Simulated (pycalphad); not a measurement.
Source of the numbers: pycalphad with the COST 507 light-alloy database (1999); pressure 1 atm. These are 1990s assessments: newer ones move some temperatures and phases. Kinetics are ignored, which matters at the lower temperatures.

## Ti-8.69Ta (at.%): equilibrium cooling sequence

| T (K) | phases above | phases below |
|---|---|---|
| 2047.4 | liquid | bcc + liquid |
| 2009.1 | bcc + liquid | bcc |
| 1040.3 | bcc | bcc + hcp |

Changes were sought between steps of 50 K, so a narrower field can be missed.
